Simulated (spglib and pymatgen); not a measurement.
Space group Imma (No. 74); a = 7.290 Å, b = 7.413 Å, c = 10.445 Å, α = β = γ = 90.00°

```tsv
atom	site	symmetry	x	y	z
Cs	4e	mm2	0.0000	0.2500	0.6193
Zn	4c	.2/m.	0.2500	0.2500	0.2500
Fe	4a	2/m..	0.0000	0.0000	0.0000
F	4e	mm2	0.0000	0.7500	0.0640
F	4e	mm2	0.0000	0.2500	0.3228
F	16j	1	0.1891	0.0505	0.1220
```

### Question
Generate every atomic position in the conventional cell.

### Answer
36 atoms, in fractional coordinates:

| atom | x | y | z |
|---|---|---|---|
| Cs | 0.0000 | 0.2500 | 0.6193 |
| Cs | 0.0000 | 0.7500 | 0.3807 |
| Cs | 0.5000 | 0.2500 | 0.8807 |
| Cs | 0.5000 | 0.7500 | 0.1193 |
| Zn | 0.2500 | 0.2500 | 0.2500 |
| Zn | 0.2500 | 0.7500 | 0.7500 |
| Zn | 0.7500 | 0.2500 | 0.2500 |
| Zn | 0.7500 | 0.7500 | 0.7500 |
| Fe | 0.0000 | 0.0000 | 0.0000 |
| Fe | 0.0000 | 0.5000 | 0.0000 |
| Fe | 0.5000 | 0.0000 | 0.5000 |
| Fe | 0.5000 | 0.5000 | 0.5000 |
| F | 0.0000 | 0.2500 | 0.9360 |
| F | 0.0000 | 0.7500 | 0.0640 |
| F | 0.5000 | 0.2500 | 0.5640 |
| F | 0.5000 | 0.7500 | 0.4360 |
| F | 0.0000 | 0.2500 | 0.3228 |
| F | 0.0000 | 0.7500 | 0.6772 |
| F | 0.5000 | 0.2500 | 0.1772 |
| F | 0.5000 | 0.7500 | 0.8228 |
| F | 0.1891 | 0.0505 | 0.1220 |
| F | 0.1891 | 0.4495 | 0.1220 |
| F | 0.1891 | 0.5505 | 0.8780 |
| F | 0.1891 | 0.9495 | 0.8780 |
| F | 0.3109 | 0.0505 | 0.3780 |
| F | 0.3109 | 0.4495 | 0.3780 |
| F | 0.3109 | 0.5505 | 0.6220 |
| F | 0.3109 | 0.9495 | 0.6220 |
| F | 0.6891 | 0.0505 | 0.3780 |
| F | 0.6891 | 0.4495 | 0.3780 |
| F | 0.6891 | 0.5505 | 0.6220 |
| F | 0.6891 | 0.9495 | 0.6220 |
| F | 0.8109 | 0.0505 | 0.1220 |
| F | 0.8109 | 0.4495 | 0.1220 |
| F | 0.8109 | 0.5505 | 0.8780 |
| F | 0.8109 | 0.9495 | 0.8780 |

Structure: Materials Project mp-1225833, relaxed with DFT. Worked out with spglib and pymatgen to 0.01 Å.
